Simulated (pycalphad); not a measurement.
All values are pycalphad results on the COST 507 light-alloy database (1999) (1 atm), not direct measurements. These are 1990s assessments: newer ones move some temperatures and phases. Kinetics are ignored, which matters at the lower temperatures.

Molar enthalpy of Mg-10.5Cu-0.9852Al (wt.%) in equilibrium (SER reference):

```json
[
 {"T (K)": "1050", "H (kJ/mol)": "29.38", "phases": "LIQUID"},
 {"T (K)": "1000", "H (kJ/mol)": "27.68", "phases": "LIQUID"},
 {"T (K)": "950", "H (kJ/mol)": "25.97", "phases": "LIQUID"},
 {"T (K)": "925", "H (kJ/mol)": "25.12", "phases": "LIQUID"},
 {"T (K)": "900", "H (kJ/mol)": "24.28", "phases": "LIQUID"},
 {"T (K)": "850", "H (kJ/mol)": "19.04", "phases": "LIQUID + HCP_A3"},
 {"T (K)": "800", "H (kJ/mol)": "15.68", "phases": "HCP_A3 + LIQUID"},
 {"T (K)": "750", "H (kJ/mol)": "10.99", "phases": "HCP_A3 + CUMG2 + LAVES_C15"},
 {"T (K)": "725", "H (kJ/mol)": "10.24", "phases": "HCP_A3 + CUMG2 + LAVES_C15"},
 {"T (K)": "700", "H (kJ/mol)": "9.49", "phases": "HCP_A3 + CUMG2 + LAVES_C15"},
 {"T (K)": "650", "H (kJ/mol)": "8.03", "phases": "HCP_A3 + CUMG2 + LAVES_C15"},
 {"T (K)": "600", "H (kJ/mol)": "6.61", "phases": "HCP_A3 + CUMG2 + LAVES_C15"},
 {"T (K)": "550", "H (kJ/mol)": "5.21", "phases": "HCP_A3 + CUMG2 + LAVES_C15"},
 {"T (K)": "500", "H (kJ/mol)": "3.84", "phases": "HCP_A3 + CUMG2 + LAVES_C15"},
 {"T (K)": "450", "H (kJ/mol)": "2.49", "phases": "HCP_A3 + CUMG2 + LAVES_C15"},
 {"T (K)": "400", "H (kJ/mol)": "1.17", "phases": "HCP_A3 + CUMG2 + LAVES_C15"},
 {"T (K)": "350", "H (kJ/mol)": "-0.12", "phases": "HCP_A3 + CUMG2 + LAVES_C15"}
]
```

Cooling from 900 K to 750 K, across the freezing range, releases 13.3 kJ/mol, or 511 J/g. The slope is 34 J/(mol K) in the liquid and 30 J/(mol K) just below the solidus, where it includes any heat of precipitation. Liquidus 882 K, solidus 754 K. Changes were sought between steps of 25 K, so a narrower field can be missed.

Database names, with the compositions (at.%) that they take in these runs: LAVES_C15: Cu 45-47 Mg 33 Al 19-22; CUMG2: Mg 67 Cu 33. HCP_A3 is hcp.
